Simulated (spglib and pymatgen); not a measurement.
**K4CrO4: a form to analyse**

```
K4CrO4
1.0
    6.30802     0.00000     0.00000
    2.51039     5.89383     0.00000
    1.63354     2.37778     8.88220
K Cr O
8 2 8
Direct
  0.78210   0.03450   0.37700
  0.21790   0.96550   0.62300
  0.75220   0.57780   0.15550
  0.24780   0.42220   0.84450
  0.24860   0.77180   0.03530
  0.75140   0.22820   0.96470
  0.27940   0.50610   0.44060
  0.72060   0.49390   0.55940
  0.73260   0.84230   0.75210
  0.26740   0.15770   0.24790
  0.04440   0.29260   0.37570
  0.95560   0.70740   0.62430
  0.56210   0.13600   0.65930
  0.43790   0.86400   0.34070
  0.44520   0.33270   0.18840
  0.55480   0.66730   0.81160
  0.11290   0.17110   0.10060
  0.88710   0.82890   0.89940
```

Give the reciprocal lattice vectors (with 2π) and the volume of the Brillouin zone.

rows in 1/Å:
```
 0.9961  -0.4243  -0.0696
 0.0000   1.0661  -0.2854
 0.0000   0.0000   0.7074
```

Zone volume 0.7512 Å⁻³.

Reduce the Γ-centred 8×8×6 Monkhorst–Pack mesh by symmetry and time reversal: how many points are left?

196 of 384.

Structure: Materials Project mp-1211715, relaxed with DFT. (spglib and pymatgen; tolerance 0.01 Å.)
